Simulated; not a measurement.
**Na on Pt(111): change of the work function**

How does one ordered layer of Na (fcc site) change the work function of Pt(111), and what dipole does each adsorbate carry?

Program: an electronic-structure code. Level of theory: plane-wave DFT, PBE, built-in PAW. Results are calculated unless marked as measured.

**1. The structure**

The cell holds 4 atoms: 4 Pt. Its edges and angles: a = 2.772 Å, b = 2.772 Å, c = 24.790 Å, α = 90.0°, β = 90.0°, γ = 60.0°. Vacuum lies along c.

**2. The clean slab**

The bare slab comes first, as the zero from which every change is counted. The two lowest layers are held at bulk places and the upper ones relax. The dipole correction removes the false field that a one-sided slab makes across the periodic vacuum, so each face gets a flat vacuum level of its own.

Input file input.yaml:

```yaml
crystal:
  lattice:
    - [2.7718585823, 0.0, 0.0]
    - [1.3859292911, 2.4004999479, 0.0]
    - [0.0, 0.0, 24.7896391657]
  atoms:
    - { symbol: Pt, position: [0.0, 0.0, 0.3630549013] }
    - { symbol: Pt, position: [0.3333333333, 0.3333333333, 0.4543516338] }
    - { symbol: Pt, position: [0.6666666667, 0.6666666667, 0.5456483662] }
    - { symbol: Pt, position: [0.0, 0.0, 0.6369450987] }
kpoints:
  mp_grid: { grid: [12, 12, 1] }
hamiltonian:
  xc: pbe
scf:
  occupations: { method: fermi_dirac, width: 0.1 }
  convergence: { dr2_threshold: 1.0e-08 }
efield:
  axis: 3
  dipole_correction: true
  ramp_position: 0.97
  ramp_width: 0.06
relax:
  f_tol: 0.02
  max_steps: 60
  constraints: [{ sites: [0, 1] }]
output:
  write_potential: true
  write_density: true
  volumetric_format: npy
```

On the command line:

```console
$ dft run input.yaml --threads 4 --pin off --max-ram 6144MiB --backend cpu --events-out ev --progress --plain --runs-dir out
```

Numbers of over 12 decimals in the logs are rounded to 6 here.

The program printed:

```text
Engine: dft, aarch64-unknown-linux-gnu
Pseudopotentials: kind: paw
Pseudopotential: Pt, paw, valence charge 18, recommended cutoff 420 eV (normal), Pt.paw
Functional definition: PBE
  parameter kappa = 0.804
  parameter beta = 0.066725
  exchange = pbe_x(kappa = kappa, mu = beta*pi^2/3)
  correlation = pbe_c(beta = beta)
Crystal: 4 atoms, lattice volume = 164.946 Å³
Basis set: ecut = 420 eV, 3263 PW (Γ), exchange–correlation on 40×40×360 points (8 copies of the dense FFT grid, shifted against one another)
Bands: 44, of which v1, the nominal top of the filled ones, is band 36 counted from 1 (35 counted from 0)
Symmetry: 6 space group operations
k-points: 19 of 144 (time reversal used)
Non-local potential: Pt, projectors of the file, l = 0: 3, l = 1: 2, l = 2: 2, l = 3: 1
PAW form: soft (Blöchl's): semilocal exchange-correlation on the pseudo side does not see the compensation charge
PAW one-centre angular grid: Pt, 590 points (default); XC on 64 Gauss nodes
Initial density: superposition of atomic densities (neutral atoms: chi_scale 0, normalization atom), corrected by the library's trained network
Initial wavefunctions: pseudopotential atomic-orbital guess
Functional: x = pbe(κ = 0.804, μ = 0.219515), c = pbe(β = 0.066725)
SCF iter   1: F=—  HF=-50090.991717 eV  |F-HF|=—  |Δ(HF+E_count)|=         —  Δρ=5.75e-3  dr2=3.09e-1  ethr=1.77e-3  p=-0.000 e·Å  D=-7.16e-15 V/Å  ΔV_dip=0.00 eV  dr2_dipole=3.81e-7  V_vac-E_F(+/−)=5.23/5.23 eV  ⟨swp⟩=8.8  Hψ=3876  notcnv=0  defer=3
efield: sawtooth ramp at fractional position 0.9700 (set: `efield.ramp_position`, or a place that a band, a saddle search or an elastic batch's reference lends), width 0.0600; the density the first Hamiltonian is built on has a dipole p = -0.000 e·Å; the dipole correction subtracts the counter field D = -7.16e-15 V/Å, which shifts the + side's vacuum level by +0.00 eV against the − side's; the planar-averaged density in the ramp window peaks in size at 7.4e-6 e/Å³
preconditioner: auto → LDOS  [metal: Δε(μ)=0.021 eV  Ē_g=7.789 eV  σ=0.100 eV  W_gap=0.05  n_scr=18 (ndim 8)  ℏωp=18.3 eV  f_vac=0.582  D(μ)=6.47/eV (n_scr^D=38)  β→1.0]
SCF iter   2: F=—  HF=-50090.990102 eV  |F-HF|=—  |Δ(HF+E_count)|=   1.61e-3  Δρ=3.29e-3  dr2=3.42e-2  ethr=4.29e-4  p=-0.000 e·Å  D=-9.35e-6 V/Å  ΔV_dip=0.00 eV  dr2_dipole=9.91e-8  V_vac-E_F(+/−)=5.71/5.71 eV  ⟨swp⟩=2.5  Hψ=1067  notcnv=0  defer=17
SCF iter   3: F=—  HF=-50090.987444 eV  |F-HF|=—  |Δ(HF+E_count)|=   2.66e-3  Δρ=1.41e-3  dr2=2.98e-2  ethr=4.75e-5  p=0.000 e·Å  D=7.75e-6 V/Å  ΔV_dip=-0.00 eV  dr2_dipole=2.74e-8  V_vac-E_F(+/−)=5.60/5.60 eV  ⟨swp⟩=2.6  Hψ=1528  notcnv=0  defer=17
SCF iter   4: F=—  HF=-50090.985222 eV  |F-HF|=—  |Δ(HF+E_count)|=   2.22e-3  Δρ=6.04e-4  dr2=1.66e-3  ethr=4.14e-5  p=-0.000 e·Å  D=-5.42e-7 V/Å  ΔV_dip=0.00 eV  dr2_dipole=9.16e-11  V_vac-E_F(+/−)=5.69/5.69 eV  ⟨swp⟩=2.1  Hψ=1183  notcnv=0  defer=17
SCF iter   5: F=—  HF=-50090.985125 eV  |F-HF|=—  |Δ(HF+E_count)|=   9.70e-5  Δρ=2.71e-4  dr2=8.45e-5  ethr=2.30e-6  p=-0.000 e·Å  D=-3.90e-7 V/Å  ΔV_dip=0.00 eV  dr2_dipole=9.10e-10  V_vac-E_F(+/−)=5.68/5.68 eV  ⟨swp⟩=2.7  Hψ=1289  notcnv=0  defer=17
SCF iter   6: F=—  HF=-50090.985171 eV  |F-HF|=—  |Δ(HF+E_count)|=   4.56e-5  Δρ=4.16e-5  dr2=6.87e-6  ethr=1.17e-7  p=-0.000 e·Å  D=-3.58e-7 V/Å  ΔV_dip=0.00 eV  dr2_dipole=4.46e-10  V_vac-E_F(+/−)=5.66/5.66 eV  ⟨swp⟩=2.3  Hψ=1289  notcnv=0  defer=17
SCF iter   7: F=—  HF=-50090.985173 eV  |F-HF|=—  |Δ(HF+E_count)|=   1.85e-6  Δρ=1.19e-5  dr2=1.38e-7  ethr=9.54e-9  p=-0.000 e·Å  D=-5.42e-8 V/Å  ΔV_dip=0.00 eV  dr2_dipole=9.52e-11  V_vac-E_F(+/−)=5.66/5.66 eV  ⟨swp⟩=2.1  Hψ=1237  notcnv=0  defer=15
SCF iter   8: F=-50090.985173 eV  HF=-50090.985173 eV  |F-HF|=5.49e-8  |Δ(HF+E_count)|=   2.85e-7  Δρ=3.95e-6  dr2=8.81e-9  ethr=1.39e-11  p=-0.000 e·Å  D=-3.69e-9 V/Å  ΔV_dip=0.00 eV  dr2_dipole=1.60e-11  V_vac-E_F(+/−)=5.66/5.66 eV  ⟨swp⟩=8.6  Hψ=6861  notcnv=0
SCF 1 converged in 8 iterations: F = -50090.985173 eV  dr2 = 8.81e-9
  greatest PAW one-centre occupation: 1.000 electrons in one spin orbital (limit 2), on the Pt atom at site 2 (counted from 0), in its partial waves of l = 0
relax step   1: F+E_penalty+E_count = -50090.98517332 eV  Δ(F+E_penalty+E_count) = +0.000e0 eV  max|allowed force component| = 4.882e-1 eV/Å  Δτ_max = 0.0000 Å  (8 SCF iters, accepted)
Initial density: handed on by an earlier stage of this run
Initial wavefunctions: those handed on with the density
iter 1 solved again at ethr=6.41e-4 eV; its pass at ethr=3.10e-3 eV (dr2=4.62e-1 eV) is discarded
SCF iter   1: F=—  HF=-50091.029097 eV  |F-HF|=—  |Δ(HF+E_count)|=         —  Δρ=1.16e-2  dr2=4.80e-1  ethr=6.41e-4  p=0.000 e·Å  D=2.66e-7 V/Å  ΔV_dip=-0.00 eV  dr2_dipole=1.45e-1  V_vac-E_F(+/−)=5.71/5.71 eV  ⟨swp⟩=1.3  Hψ=3370  notcnv=0  defer=8
efield: sawtooth ramp at fractional position 0.9700 (set: `efield.ramp_position`, or a place that a band, a saddle search or an elastic batch's reference lends), width 0.0600; the density the first Hamiltonian is built on has a dipole p = 0.000 e·Å; the dipole correction subtracts the counter field D = 2.66e-7 V/Å, which shifts the + side's vacuum level by -0.00 eV against the − side's; the planar-averaged density in the ramp window peaks in size at 3.0e-6 e/Å³
preconditioner: auto → LDOS  [metal: Δε(μ)=0.019 eV  Ē_g=7.721 eV  σ=0.100 eV  W_gap=0.05  n_scr=18 (ndim 8)  ℏωp=18.3 eV  f_vac=0.575  D(μ)=6.64/eV (n_scr^D=50)  β→1.0]
SCF iter   2: F=—  HF=-50091.023852 eV  |F-HF|=—  |Δ(HF+E_count)|=   5.24e-3  Δρ=5.67e-3  dr2=1.45e-1  ethr=6.41e-4  p=0.004 e·Å  D=4.87e-3 V/Å  ΔV_dip=-0.12 eV  dr2_dipole=2.41e-2  V_vac-E_F(+/−)=5.55/5.67 eV  ⟨swp⟩=2.2  Hψ=1413  notcnv=0  defer=8
SCF iter   3: F=—  HF=-50091.004026 eV  |F-HF|=—  |Δ(HF+E_count)|=   1.98e-2  Δρ=2.86e-3  dr2=4.20e-2  ethr=2.02e-4  p=-0.007 e·Å  D=-7.20e-3 V/Å  ΔV_dip=0.18 eV  dr2_dipole=8.42e-5  V_vac-E_F(+/−)=5.86/5.68 eV  ⟨swp⟩=2.5  Hψ=1442  notcnv=0  defer=8
SCF iter   4: F=—  HF=-50090.997103 eV  |F-HF|=—  |Δ(HF+E_count)|=   6.92e-3  Δρ=9.64e-4  dr2=2.01e-3  ethr=5.84e-5  p=-0.003 e·Å  D=-3.38e-3 V/Å  ΔV_dip=0.08 eV  dr2_dipole=4.64e-5  V_vac-E_F(+/−)=5.76/5.68 eV  ⟨swp⟩=2.2  Hψ=1278  notcnv=0  defer=9
SCF iter   5: F=—  HF=-50090.996566 eV  |F-HF|=—  |Δ(HF+E_count)|=   5.37e-4  Δρ=2.91e-4  dr2=3.62e-4  ethr=2.79e-6  p=-0.003 e·Å  D=-2.80e-3 V/Å  ΔV_dip=0.07 eV  dr2_dipole=2.93e-5  V_vac-E_F(+/−)=5.74/5.68 eV  ⟨swp⟩=2.4  Hψ=1502  notcnv=0  defer=14
[...]
SCF iter   5: F=—  HF=-50091.007567 eV  |F-HF|=—  |Δ(HF+E_count)|=   1.08e-4  Δρ=1.80e-4  dr2=2.14e-4  ethr=1.16e-6  p=-0.001 e·Å  D=-7.97e-4 V/Å  ΔV_dip=0.02 eV  dr2_dipole=3.83e-6  V_vac-E_F(+/−)=5.69/5.67 eV  ⟨swp⟩=3.1  Hψ=1402  notcnv=0  defer=18
SCF iter   6: F=—  HF=-50091.007565 eV  |F-HF|=—  |Δ(HF+E_count)|=   1.81e-6  Δρ=9.20e-5  dr2=5.87e-5  ethr=2.97e-7  p=-0.001 e·Å  D=-1.00e-3 V/Å  ΔV_dip=0.02 eV  dr2_dipole=6.27e-8  V_vac-E_F(+/−)=5.70/5.67 eV  ⟨swp⟩=1.1  Hψ=836  notcnv=0  defer=18
SCF iter   7: F=—  HF=-50091.007553 eV  |F-HF|=—  |Δ(HF+E_count)|=   1.18e-5  Δρ=3.49e-5  dr2=1.06e-5  ethr=8.15e-8  p=-0.001 e·Å  D=-1.10e-3 V/Å  ΔV_dip=0.03 eV  dr2_dipole=8.90e-8  V_vac-E_F(+/−)=5.70/5.67 eV  ⟨swp⟩=1.2  Hψ=849  notcnv=0  defer=18
SCF iter   8: F=—  HF=-50091.007547 eV  |F-HF|=—  |Δ(HF+E_count)|=   6.41e-6  Δρ=1.21e-5  dr2=9.31e-7  ethr=1.47e-8  p=-0.001 e·Å  D=-1.07e-3 V/Å  ΔV_dip=0.03 eV  dr2_dipole=4.31e-9  V_vac-E_F(+/−)=5.70/5.67 eV  ⟨swp⟩=1.3  Hψ=862  notcnv=0  defer=18
SCF iter   9: F=—  HF=-50091.007565 eV  |F-HF|=—  |Δ(HF+E_count)|=   1.86e-5  Δρ=4.45e-6  dr2=4.79e-8  ethr=1.29e-9  p=-0.001 e·Å  D=-1.05e-3 V/Å  ΔV_dip=0.03 eV  dr2_dipole=1.77e-11  V_vac-E_F(+/−)=5.70/5.67 eV  ⟨swp⟩=2.0  Hψ=1206  notcnv=0  defer=17
SCF iter  10: F=-50091.007565 eV  HF=-50091.007565 eV  |F-HF|=8.49e-9  |Δ(HF+E_count)|=   3.09e-8  Δρ=1.25e-6  dr2=6.34e-9  ethr=1.39e-11  p=-0.001 e·Å  D=-1.05e-3 V/Å  ΔV_dip=0.03 eV  dr2_dipole=6.37e-10  V_vac-E_F(+/−)=5.70/5.67 eV  ⟨swp⟩=10.8  Hψ=6133  notcnv=0
SCF 3 converged in 10 iterations: F = -50091.007565 eV  dr2 = 6.34e-9
relax step   3: F+E_penalty+E_count = -50091.00756550 eV  Δ(F+E_penalty+E_count) = -1.103e-2 eV  max|allowed force component| = 7.115e-2 eV/Å  Δτ_max = 0.0918 Å  (10 SCF iters, accepted)
SCF iter   1: F=—  HF=-50091.008192 eV  |F-HF|=—  |Δ(HF+E_count)|=         —  Δρ=8.74e-4  dr2=5.06e-3  ethr=8.17e-5  p=-0.001 e·Å  D=-1.05e-3 V/Å  ΔV_dip=0.03 eV  dr2_dipole=1.69e-3  V_vac-E_F(+/−)=5.70/5.68 eV  ⟨swp⟩=2.1  Hψ=1462  notcnv=0  defer=18
efield: sawtooth ramp at fractional position 0.9700 (set: `efield.ramp_position`, or a place that a band, a saddle search or an elastic batch's reference lends), width 0.0600; the density the first Hamiltonian is built on has a dipole p = -0.001 e·Å; the dipole correction subtracts the counter field D = -1.05e-3 V/Å, which shifts the + side's vacuum level by +0.03 eV against the − side's; the planar-averaged density in the ramp window peaks in size at 2.0e-6 e/Å³
preconditioner: auto → LDOS  [metal: Δε(μ)=0.023 eV  Ē_g=7.759 eV  σ=0.100 eV  W_gap=0.06  n_scr=18 (ndim 8)  ℏωp=18.3 eV  f_vac=0.578  D(μ)=6.69/eV (n_scr^D=50)  β→1.0]
SCF iter   2: F=—  HF=-50091.008116 eV  |F-HF|=—  |Δ(HF+E_count)|=   7.63e-5  Δρ=3.88e-4  dr2=1.13e-3  ethr=7.03e-6  p=-0.001 e·Å  D=-6.34e-4 V/Å  ΔV_dip=0.02 eV  dr2_dipole=3.13e-4  V_vac-E_F(+/−)=5.69/5.67 eV  ⟨swp⟩=2.1  Hψ=1263  notcnv=0  defer=18
SCF iter   3: F=—  HF=-50091.008027 eV  |F-HF|=—  |Δ(HF+E_count)|=   8.81e-5  Δρ=2.54e-4  dr2=3.19e-4  ethr=1.57e-6  p=-0.002 e·Å  D=-1.78e-3 V/Å  ΔV_dip=0.04 eV  dr2_dipole=1.14e-6  V_vac-E_F(+/−)=5.72/5.67 eV  ⟨swp⟩=2.1  Hψ=1334  notcnv=0  defer=18
SCF iter   4: F=—  HF=-50091.007979 eV  |F-HF|=—  |Δ(HF+E_count)|=   4.87e-5  Δρ=5.52e-5  dr2=1.73e-5  ethr=4.43e-7  p=-0.001 e·Å  D=-1.25e-3 V/Å  ΔV_dip=0.03 eV  dr2_dipole=8.32e-7  V_vac-E_F(+/−)=5.70/5.67 eV  ⟨swp⟩=2.6  Hψ=1384  notcnv=0  defer=18
SCF iter   5: F=—  HF=-50091.007980 eV  |F-HF|=—  |Δ(HF+E_count)|=   1.25e-6  Δρ=2.60e-5  dr2=4.55e-6  ethr=2.40e-8  p=-0.001 e·Å  D=-1.28e-3 V/Å  ΔV_dip=0.03 eV  dr2_dipole=1.21e-7  V_vac-E_F(+/−)=5.70/5.67 eV  ⟨swp⟩=2.7  Hψ=1356  notcnv=0  defer=18
SCF iter   6: F=—  HF=-50091.007983 eV  |F-HF|=—  |Δ(HF+E_count)|=   2.75e-6  Δρ=1.36e-5  dr2=1.32e-6  ethr=6.32e-9  p=-0.001 e·Å  D=-1.27e-3 V/Å  ΔV_dip=0.03 eV  dr2_dipole=2.79e-9  V_vac-E_F(+/−)=5.70/5.67 eV  ⟨swp⟩=1.2  Hψ=826  notcnv=0  defer=18
SCF iter   7: F=—  HF=-50091.007983 eV  |F-HF|=—  |Δ(HF+E_count)|=   1.03e-7  Δρ=5.23e-6  dr2=2.30e-7  ethr=1.84e-9  p=-0.001 e·Å  D=-1.26e-3 V/Å  ΔV_dip=0.03 eV  dr2_dipole=3.75e-9  V_vac-E_F(+/−)=5.70/5.67 eV  ⟨swp⟩=1.2  Hψ=830  notcnv=0  defer=18
SCF iter   8: F=—  HF=-50091.007983 eV  |F-HF|=—  |Δ(HF+E_count)|=   2.13e-8  Δρ=1.98e-6  dr2=1.77e-8  ethr=3.19e-10  p=-0.001 e·Å  D=-1.27e-3 V/Å  ΔV_dip=0.03 eV  dr2_dipole=2.49e-10  V_vac-E_F(+/−)=5.70/5.67 eV  ⟨swp⟩=1.3  Hψ=909  notcnv=0  defer=18
SCF iter   9: F=-50091.007983 eV  HF=-50091.007983 eV  |F-HF|=3.28e-9  |Δ(HF+E_count)|=   1.65e-8  Δρ=5.76e-7  dr2=7.83e-10  ethr=1.39e-11  p=-0.001 e·Å  D=-1.27e-3 V/Å  ΔV_dip=0.03 eV  dr2_dipole=4.15e-12  V_vac-E_F(+/−)=5.70/5.67 eV  ⟨swp⟩=9.9  Hψ=5738  notcnv=0
SCF 4 converged in 9 iterations: F = -50091.007983 eV  dr2 = 7.83e-10
relax step   4: F+E_penalty+E_count = -50091.00798290 eV  Δ(F+E_penalty+E_count) = -4.174e-4 eV  max|allowed force component| = 3.487e-4 eV/Å  Δτ_max = 0.0131 Å  (9 SCF iters, accepted)
NSCF: frozen V_eff on 19 k-points
the band table was solved once a step of the walk had ended and its energy, with any forces and stress, was formed, with the checks that follow a solve (4584 applications of the Hamiltonian). They found nothing against the state; the energy, forces and stress were not computed again (output.eigenvalues in the input reference)
SCF converged after 9 iterations
Free energy (F): -50091.007983 eV
Harris-Foulkes:  -50091.007983 eV  (|F-HF|=3.28e-9)
Internal energy: -50090.790083 eV  (E = F + TS)
E sigma→0 (E₀):  -50090.899033 eV
Entropy (-TS):   -0.217900 eV (-54.475 meV/atom)
Fermi energy:    4.900471 eV
Dipole field:    D = -0.001269 V/Å  (p = -0.001156 e·Å, saw-weighted, corrected)
Work function:   Φ+ = 5.7030 eV   Φ− = 5.6716 eV
Levels:          The Fermi level and band energies are counted from a zero that moves with the ramp; work functions are not
--- Per-component energies (eV) ---
  E_band       = -1818.910560
  E_kinetic    = 2546.761399
  E_local      = -123966.042925  (includes V_loc(G=0)·N_el)
  E_nonlocal   = 800.189997
  E_hartree    = 60581.101335
  E_xc         = -1044.614578
  E_vxc        = -1207.827318  (∫ρ·V_xc dr)
  E_paw        = -37816.082999  (= ΣΔE_a)
  E_vpaw       = -1154.195293  (= ΣTr[D̂ρ^β])
  E_aug_tail   = 0.000812  (compensation charges beyond the density's cutoff)
  E_efield     = 0.000001  (sawtooth field / dipole correction)
  E_vefield    = 0.003642  (∫n·V_field dr)
  E_ewald      = 48807.896875
  E_smearing   = -0.217900  (= −TS)
  E_closure    = -0.000000  (closes the sum)
  Σ components = -50091.007983   (vs F -50091.007983, Δ=0.00e0)
--- Forces (eV/Å), atoms counted from 1 ---
  atom   1  Pt    -0.00000000    -0.00000000    -0.48014120
  atom   2  Pt     0.00000000    -0.00000000     0.47992532
  atom   3  Pt    -0.00000000    -0.00000000     0.00034872
  atom   4  Pt     0.00000000     0.00000000    -0.00014185
  max |Σ_I F_I| component: 9.01e-6 eV/Å
--- Band table (eV; the first three rows and the last of 19) ---
  k-point 0: bands = [... 32 lower, 3.3721, 3.7295, 3.7295, 4.4538, 4.4538, 4.4677, 4.8736, 4.8736, ... 4 higher]
  k-point 1: bands = [... 32 lower, 3.2564, 3.5694, 3.7370, 3.8498, 4.2372, 4.4477, 4.8839, 5.4119, ... 4 higher]
  k-point 2: bands = [... 32 lower, 3.0456, 3.1540, 3.4980, 3.7132, 4.4250, 4.6025, 4.9064, 6.3631, ... 4 higher]
  k-point 18: bands = [... 32 lower, 4.2535, 4.5924, 4.6084, 4.6216, 9.8513, 9.8824, 9.8903, 10.6257, ... 4 higher]
--- Relaxed structure (4 steps of the walk, 4 accepted, 0 SCFs on fresh bases) ---
  F+E_penalty+E_count = -50091.00798290 eV   max|allowed force component| = 3.487e-4 eV/Å
  atoms:
    - { symbol: Pt, position: [0.0, 0.0, 0.363055] }
    - { symbol: Pt, position: [0.333333, 0.333333, 0.454352] }
    - { symbol: Pt, position: [0.666667, 0.666667, 0.547405] }
    - { symbol: Pt, position: [1.786073762132227e-18, -8.930368810661091e-19, 0.641619] }
```

Run time: 18 s. Hardware: 4 threads of Arm Neoverse V1, shared host; peak memory 0.48 GiB.

The steps of the relaxation:

| step | energy less that of the first step (eV) | largest force component (eV/Å) |
| --- | --- | --- |
| 1 | 0.0000 | 0.4882 |
| 2 | -0.0114 | 0.3306 |
| 3 | -0.0224 | 0.0711 |
| 4 | -0.0228 | 0.0003 |

The run keeps the 6 symmetry operations that it works with, so distortions that break them were not tested.

The atoms that moved most (Å):

| atom | dx | dy | dz | length |
| --- | --- | --- | --- | --- |
| Pt4 | 0.000 | 0.000 | 0.116 | 0.116 |
| Pt3 | 0.000 | 0.000 | 0.044 | 0.044 |

Numbers from this step:

* energy at zero smearing: -50090.8990 eV
* work function, upper face: 5.703 eV
* work function, lower face: 5.672 eV
* dipole along the normal: -0.001156 e·Å
* step between the vacuum levels: 0.03145 eV

Running mean over 2.263 Å of the planar mean; the ramp of the sawtooth is left out. The electron's electrostatic potential energy less the Fermi level by z:

| z (Å) | electron's electrostatic potential energy less the Fermi level (eV) |
| --- | --- |
| 3.5 | 5.67 |
| 4.0 | 5.67 |
| 4.5 | 5.67 |
| 5.0 | 5.67 |
| 5.5 | 5.66 |
| 6.0 | 5.61 |
| 6.5 | 5.42 |
| 7.0 | 4.60 |
| 7.5 | 1.20 |
| 8.0 | -4.97 |
| 8.5 | -9.97 |
| 9.0 | -11.6 |
| 9.5 | -11.9 |
| 10.0 | -12.1 |
| 10.5 | -12.1 |
| 11.0 | -12.2 |
| 11.5 | -12.1 |
| 12.0 | -11.8 |
| 12.5 | -11.7 |
| 13.0 | -11.9 |
| 13.5 | -12.1 |
| 14.0 | -11.8 |
| 14.5 | -11.2 |
| 15.0 | -11.2 |
| 15.5 | -11.5 |
| 16.0 | -11.3 |
| 16.5 | -9.22 |
| 17.0 | -3.69 |
| 17.5 | 2.21 |
| 18.0 | 4.90 |
| 18.5 | 5.51 |
| 19.0 | 5.66 |
| 19.5 | 5.69 |
| 20.0 | 5.70 |
| 20.5 | 5.70 |
| 21.0 | 5.70 |
| 21.5 | 5.70 |

The relaxation took 4 steps and lowered the energy by 0.023 eV; the largest force on the free atoms ends at 3.5e-4 eV/Å.

The work function of the upper face is 5.70 eV.

[end of part 1 of 4]

[Logs are printed without paths, hosts, clocks, repeated set-up lines and the standing remarks that a program may print on its own settings, such as how far it seeks lower states.]

[Hosts, paths, dates, database ids (printed as entryN), source tags and the programs' standing remarks are cut or masked in the printed files.]

[Maps of the electrostatic potential energy from the program leave out the sawtooth potential of an applied field or a dipole correction, so their vacuum need not be flat; planar profiles and work functions include it.]
